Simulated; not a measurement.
Mean-square displacements in composition Si15Sb, cell Si60Sb4, first heated far above this temperature, then brought to it [in the run: mean temperature 2090 K (target 2090 K); density 2.66 g/cm³, volume +6 % from the start cell's; one k-point, which a denser mesh shifts by 0.0 GPa in pressure and 0.09 eV/Å in forces], at 2090 K. Method: PBE (plane waves, norm-conserving potentials).

```csv
t (ps),MSD Sb (Å²),MSD Si (Å²)
0.024,0.024,0.098
0.034,0.049,0.184
0.052,0.114,0.373
0.076,0.234,0.659
0.112,0.469,1.12
0.166,0.918,1.94
0.244,1.70,3.27
0.358,3.03,5.35
0.526,5.18,8.54
0.772,8.36,13.3
1.136,13.4,20.4
1.668,20.1,31.5
2.450,31.3,47.9
3.600,52.8,73.8
```

### Question
Which species diffuse, and with what coefficients (D = slope/6 at long times)?

### Answer
All species diffuse (liquid). D(Sb) is roughly 27 × 10⁻⁵ cm²/s (± 50 % between four groups of atoms; the run of 6.0 ps is short for it). D(Si) = 36 × 10⁻⁵ cm²/s (± 12 % between four groups of atoms) (1 Å²/ps = 10⁻⁴ cm²/s; fit over 20 to 60 % of the run; no finite-size correction, which would raise a liquid's D by some tens of per cent).
